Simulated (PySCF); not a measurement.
Gas-phase reaction: 2 C3H4 (propyne) + CH3CHO (ethanal) = CH3OCH3 + 3 C2H2 (acetylene)

Energies from PySCF (xtb for GFN2), thermal terms from the rigid-rotor harmonic-oscillator model, ideal gas at 1 bar. The comparison is the NASA 1993 polynomial table, which mixes measured and estimated data. † marks an energy on the PBE0/def2-TZVP geometry and frequencies; other levels use their own. MP2 and CCSD(T) freeze the core. 6-31G* has spherical d functions here. All species are closed-shell singlets. MP2 isn't extrapolated to the basis-set limit; its ΔH°(298 K) is 328.4 kJ in def2-SVP and 304.2 kJ in def2-TZVPP. CCSD(T) isn't extrapolated to the basis-set limit; its ΔH°(298 K) is 320.0 kJ in def2-SVP and 296.2 kJ in def2-TZVPP. The harmonic model lacks anharmonicity and excited electronic states, which grow with temperature; levels with a mode under 35 cm⁻¹ are left out. Internal rotation in CH3CHO (ethanal), CH3OCH3 is treated as a harmonic vibration of one conformer, which makes the entropy rough.

log10 K (1 bar standard state):

| T (K) | table | CCSD(T)/def2-SVP† | GFN2-xTB | HF/6-31G* | HF/def2-TZVP† | MP2/def2-SVP† |
|---|---|---|---|---|---|---|
| 600 | -20.0 | -22.0 | -19.0 | -22.4 | -19.7 | -22.7 |
| 800 | -13.4 | -14.9 | -12.7 | -15.3 | -13.2 | -15.5 |
| 1200 | -6.8 | -7.8 | -6.3 | -8.1 | -6.6 | -8.2 |
| 1400 | -4.9 | -5.8 | -4.5 | -6.1 | -4.8 | -6.1 |
| 2000 | -1.5 | -2.1 | -1.2 | -2.4 | -1.4 | -2.4 |
Ten kJ in ΔG° is worth 0.87 decades in K at 600 K and 0.26 at 2000 K.
